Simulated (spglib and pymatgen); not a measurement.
## Sr₂CdWO₆: one structure

Space group P2₁/c (No. 14); a = 5.731 Å, b = 5.860 Å, c = 9.953 Å, α = γ = 90.00°, β = 125.15°

```json
[
 {"atom": "Sr", "site": "4e", "symmetry": "1", "x": "0.7388", "y": "0.0445", "z": "0.2484"},
 {"atom": "Cd", "site": "2d", "symmetry": "-1", "x": "0.5000", "y": "0.0000", "z": "0.5000"},
 {"atom": "W", "site": "2a", "symmetry": "-1", "x": "0.0000", "y": "0.0000", "z": "0.0000"},
 {"atom": "O", "site": "4e", "symmetry": "1", "x": "0.2304", "y": "0.2684", "z": "0.0477"},
 {"atom": "O", "site": "4e", "symmetry": "1", "x": "0.3100", "y": "0.8133", "z": "0.0392"},
 {"atom": "O", "site": "4e", "symmetry": "1", "x": "0.1455", "y": "0.9724", "z": "0.2282"}
]
```

Q: Which lines does a powder of this crystal give with Cu Kα radiation (λ = 1.54184 Å)?

A: Simulated powder pattern, Cu Kα, λ = 1.54184 Å (kinematic, ideal powder, no thermal factors, no anomalous dispersion; the 30 strongest lines at most, above 1 %, up to 2θ = 90°):

```tsv
2θ (°)	d (Å)	I/Imax (%)	hkl
18.66	4.756	6.0	(011)
18.94	4.685	5.4	(-1 0 2)+(100)
21.69	4.097	15	(-1 1 1)
21.84	4.069	6.8	(002)
24.32	3.660	2.3	(110)+(-1 1 2)
30.51	2.930	24	(020)
30.97	2.887	100	(111)+(-1 1 3)
31.22	2.865	24	(-2 0 2)
44.21	2.049	25	(-2 2 2)
44.53	2.035	14	(004)
49.28	1.849	3.2	(-1 3 1)
49.84	1.830	4.1	(220)+(-2 2 4)
50.06	1.822	3.2	(-1 1 5)+(113)
50.63	1.803	2.8	(130)+(-1 3 2)
54.51	1.683	17	(131)+(-1 3 3)
54.94	1.671	10	(024)
55.38	1.659	11	(-2 0 6)+(202)
55.40	1.658	22	(-3 1 1)+(-3 1 5)
63.50	1.465	2.9	(040)
64.56	1.444	14	(222)+(-2 2 6)
65.11	1.433	3.5	(-4 0 4)
72.46	1.304	3.1	(-2 4 2)
73.09	1.295	7.1	(-3 3 5)+(-3 3 1)
73.55	1.288	8.9	(115)+(-1 1 7)
73.60	1.287	3.9	(-4 2 4)
80.85	1.189	2.7	(044)
82.32	1.171	3.6	(-4 0 8)+(400)
88.47	1.105	2.7	(-1 5 3)+(151)
89.18	1.098	4.0	(-2 4 6)+(242)
89.64	1.094	4.5	(135)+(-1 3 7)
```

Structure: Materials Project mp-19014, relaxed with DFT. Worked out with spglib and pymatgen to 0.01 Å.
